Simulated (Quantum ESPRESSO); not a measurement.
Field gradients of Rb2ScTlF6 from PBE PAW (JTH datasets; density from pw.x of a modified build of Quantum ESPRESSO, gradients reconstructed from it by a script), 22.5 Ha, k-mesh 4×4×4 through Γ:

```
Rb2ScTlF6
1.0
    0.00000     4.69956     4.69956
    4.69956     0.00000     4.69956
    4.69956     4.69956     0.00000
Rb Sc Tl F
2 1 1 6
Direct
  0.75000   0.75000   0.75000
  0.25000   0.25000   0.25000
  0.00000   0.00000   0.00000
  0.50000   0.50000   0.50000
  0.78333   0.21667   0.21667
  0.21667   0.78333   0.78333
  0.21667   0.78333   0.21667
  0.78333   0.21667   0.78333
  0.21667   0.21667   0.78333
  0.78333   0.78333   0.21667
```
Geometry: a computed entry of the Materials Project; it was not checked against measured cells. It is Rb2ScTlF6 in Fm-3m; whether this form has been observed was not checked. Stability against distortions was not tested. The run has no spin polarisation.

Vzz is the sum of three terms, each taken along its main axis: the smooth valence density, the ions (nucleus and frozen core) with the augmentation charges of all other spheres, and the all-electron minus smooth density in the atom's own sphere. The split hangs on the datasets.  Cores are frozen. Against all-electron runs on small test molecules, this scheme's |Vzz| missed by −6 to +4 % (−29 % in KF) on F.

```csv
site,smooth valence density,ions and other spheres,own sphere,Vzz (a.u.)
"F (atoms 5, 6, 7, 8, 9, 10)",-0.238,0.298,[?],[?]
```

Q: What belongs in the gaps?

A: 
- F (atoms 5, 6, 7, 8, 9, 10), own sphere: 0.211
- F (atoms 5, 6, 7, 8, 9, 10), Vzz (a.u.): 0.271
